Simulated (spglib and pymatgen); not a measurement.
K3RhCl6 structure problem

```cif
data_Cl24K12Rh4
_chemical_formula_sum 'K12 Rh4 Cl24'
_space_group_name_H-M_alt 'P21/c'
_space_group_IT_number 14
_space_group_name_Hall '-P 2ybc'
_cell_length_a 12.54994
_cell_length_b 7.46975
_cell_length_c 11.87886
_cell_angle_alpha 90.000
_cell_angle_beta 108.205
_cell_angle_gamma 90.000
loop_
_atom_site_label
_atom_site_type_symbol
_atom_site_symmetry_multiplicity
_atom_site_Wyckoff_symbol
_atom_site_fract_x
_atom_site_fract_y
_atom_site_fract_z
_atom_site_occupancy
K1 K 4 e 0.40190 0.04250 0.14200 1
K2 K 4 e 0.18260 0.57040 0.23400 1
K3 K 4 e 0.18160 0.06750 0.38610 1
Rh1 Rh 2 d 0.50000 0.00000 0.50000 1
Rh2 Rh 2 a 0.00000 0.00000 0.00000 1
Cl1 Cl 4 e 0.40750 0.25840 0.39870 1
Cl2 Cl 4 e 0.62420 0.31240 0.13970 1
Cl3 Cl 4 e 0.00040 0.37050 0.31890 1
Cl4 Cl 4 e 0.85270 0.19360 0.00560 1
Cl5 Cl 4 e 0.14020 0.20530 0.10330 1
Cl6 Cl 4 e 0.38290 0.49770 0.12100 1
```

### Question
Which lines does a powder of this crystal give with Cu Kα radiation (λ = 1.54184 Å)?

### Answer
Simulated powder pattern, Cu Kα, λ = 1.54184 Å (kinematic, ideal powder, no thermal factors, no anomalous dispersion; the 30 strongest lines at most, above 1 %, up to 2θ = 90°):

| 2θ (°) | d (Å) | I/Imax (%) | hkl |
|---|---|---|---|
| 14.86 | 5.961 | 36 | (200) |
| 14.87 | 5.958 | 100 | (-1 1 1) |
| 15.71 | 5.642 | 24 | (002) |
| 17.16 | 5.167 | 70 | (111) |
| 17.96 | 4.940 | 20 | (-2 0 2) |
| 23.82 | 3.735 | 13 | (020) |
| 24.40 | 3.647 | 38 | (-3 1 1) |
| 24.89 | 3.577 | 8.5 | (202) |
| 25.46 | 3.498 | 51 | (-1 1 3) |
| 28.20 | 3.165 | 9.9 | (220) |
| 28.65 | 3.115 | 11 | (311) |
| 30.58 | 2.924 | 16 | (221) |
| 32.14 | 2.785 | 18 | (-3 2 1) |
| 32.54 | 2.752 | 22 | (-1 1 4) |
| 33.35 | 2.686 | 23 | (-3 2 2) |
| 34.10 | 2.630 | 12 | (213) |
| 34.20 | 2.622 | 11 | (-4 1 3) |
| 34.72 | 2.584 | 69 | (222) |
| 36.37 | 2.470 | 26 | (-4 0 4)+(-3 2 3) |
| 37.73 | 2.384 | 15 | (500) |
| 38.02 | 2.367 | 9.7 | (-4 2 2) |
| 38.65 | 2.330 | 11 | (420) |
| 39.32 | 2.291 | 9.7 | (-1 3 2) |
| 44.82 | 2.022 | 13 | (115) |
| 45.00 | 2.015 | 11 | (331) |
| 45.62 | 1.989 | 10 | (422) |
| 45.63 | 1.988 | 9.6 | (133) |
| 47.60 | 1.910 | 10 | (-5 1 5) |
| 50.01 | 1.824 | 9.0 | (-6 2 2)+(016) |
| 52.30 | 1.749 | 21 | (-2 2 6) |

Structure: Materials Project mp-28837, relaxed with DFT. By spglib and pymatgen, symprec 0.01 Å.
